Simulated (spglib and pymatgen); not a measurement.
An unreduced description of a crystal follows.

```
Ba2CrN3
1.0
   -1.89891     5.52341    -0.30380
    5.03318    -1.14521     4.01617
    0.09483    -0.92582   -17.42518
Ba Cr N
8 4 12
Direct
  0.88601   0.56669   0.67626
  0.81267   0.42001   0.39879
  0.36251   0.51969   0.23513
  0.16741   0.12949   0.45766
  0.64901   0.09269   0.73513
  0.52617   0.84701   0.89879
  0.28917   0.37301   0.95766
  0.00777   0.81021   0.17626
  0.65988   0.11443   0.14895
  0.99590   0.78647   0.98497
  0.51530   0.82527   0.48497
  0.17928   0.15323   0.64895
  0.35452   0.00371   0.06696
  0.35914   0.51295   0.68443
  0.81604   0.42675   0.94949
  0.85452   0.00371   0.06696
  0.97891   0.75249   0.87632
  0.55098   0.89663   0.18443
  0.32066   0.93599   0.56696
  0.31499   0.42465   0.37632
  0.82066   0.93599   0.56696
  0.19627   0.18721   0.75760
  0.62420   0.04307   0.44949
  0.86019   0.51505   0.25760
```

Determine the space group and list the independent atoms.

Orthorhombic, point group mmm, Pearson symbol oS48; the primitive cell holds 24 atoms. Sites, in one of the equivalent choices of origin:

Space group Cmce (No. 64); a = 5.849 Å, b = 11.700 Å, c = 12.947 Å, α = 90.00°, β = 90.00°, γ = 90.00°

```tsv
atom	site	symmetry	x	y	z
Ba	8f	m..	0.0000	0.4391	0.3593
Ba	8f	m..	0.0000	0.1433	0.4182
Cr	8f	m..	0.0000	0.2597	0.1680
N	8f	m..	0.0000	0.1680	0.0594
N	8f	m..	0.0000	0.4041	0.1325
N	8e	.2.	0.2500	0.2331	0.2500
```

Coordinates from mp-1029843 of the Materials Project (computed, not measured). By spglib and pymatgen, symprec 0.01 Å.
